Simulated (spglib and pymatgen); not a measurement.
**PrCO₄ in Pnma**

Space group Pnma (No. 62); a = 7.4405 Å, b = 5.0066 Å, c = 8.1791 Å, α = 90.00°, β = 90.00°, γ = 90.00°

```json
[
 {"atom": "Pr", "site": "4c", "symmetry": ".m.", "x": "0.1408", "y": "0.7500", "z": "0.1710"},
 {"atom": "C", "site": "4c", "symmetry": ".m.", "x": "0.3046", "y": "0.2500", "z": "0.3132"},
 {"atom": "O", "site": "4c", "symmetry": ".m.", "x": "0.0448", "y": "0.2500", "z": "0.5847"},
 {"atom": "O", "site": "4c", "symmetry": ".m.", "x": "0.2019", "y": "0.2500", "z": "0.1883"},
 {"atom": "O", "site": "8d", "symmetry": "1", "x": "0.3525", "y": "0.0267", "z": "0.3795"}
]
```

Q: Generate every atomic position in the conventional cell.

A: 24 atoms, in fractional coordinates:

```
atom       x       y       z
----  ------  ------  ------
Pr    0.1408  0.7500  0.1710
Pr    0.3592  0.2500  0.6710
Pr    0.6408  0.7500  0.3290
Pr    0.8592  0.2500  0.8290
C     0.1954  0.7500  0.8132
C     0.3046  0.2500  0.3132
C     0.6954  0.7500  0.6868
C     0.8046  0.2500  0.1868
O     0.0448  0.2500  0.5847
O     0.4552  0.7500  0.0847
O     0.5448  0.2500  0.9153
O     0.9552  0.7500  0.4153
O     0.2019  0.2500  0.1883
O     0.2981  0.7500  0.6883
O     0.7019  0.2500  0.3117
O     0.7981  0.7500  0.8117
O     0.1475  0.5267  0.8795
O     0.1475  0.9733  0.8795
O     0.3525  0.0267  0.3795
O     0.3525  0.4733  0.3795
O     0.6475  0.5267  0.6205
O     0.6475  0.9733  0.6205
O     0.8525  0.0267  0.1205
O     0.8525  0.4733  0.1205
```

Coordinates from mp-1191029 of the Materials Project (computed, not measured). Worked out with spglib and pymatgen to 0.01 Å.
